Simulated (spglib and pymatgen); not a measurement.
# Ba2PrTaO6 in C2/m

```cif
data_Ba4O12Pr2Ta2
_chemical_formula_sum 'Ba4 Pr2 Ta2 O12'
_space_group_name_H-M_alt 'C2/m'
_space_group_IT_number 12
_space_group_name_Hall '-C 2y'
_cell_length_a 10.54624
_cell_length_b 6.09373
_cell_length_c 6.15707
_cell_angle_alpha 90.000
_cell_angle_beta 125.311
_cell_angle_gamma 90.000
loop_
_atom_site_label
_atom_site_type_symbol
_atom_site_symmetry_multiplicity
_atom_site_Wyckoff_symbol
_atom_site_fract_x
_atom_site_fract_y
_atom_site_fract_z
_atom_site_occupancy
Ba1 Ba 4 i 0.24827 0.00000 0.74360 1
Pr1 Pr 2 a 0.00000 0.00000 0.00000 1
Ta1 Ta 2 d 0.00000 0.50000 0.50000 1
O1 O 8 j 0.03376 0.26857 0.30683 1
O2 O 4 i 0.27183 0.00000 0.20878 1
```

Task: Describe the stacking of atomic layers parallel to (010) and the surface mesh of an ideal cut.

Result: Surface mesh 6.157 Å × 8.606 Å, angle 90.4°, area 52.99 Å². The stacking repeats (up to a lateral shift) every 3.047 Å. Layers (atoms within 0.1 Å grouped), per mesh:

```csv
layer,height (Å),atoms,formal charge,gap to next (Å)
1,0.00,Ba2 O2 Pr Ta,+8,1.41
2,1.41,O2,-4,0.23
3,1.64,O2,-4,1.41
```

With formal charges Ba +2, Pr +3, Ta +5, O -2: the layers are charged, but a repeat unit that starts at layer 3 has no dipole, Tasker type II (non-polar for that cut).

Structure: Materials Project mp-1205686, relaxed with DFT. (spglib and pymatgen; tolerance 0.01 Å.)
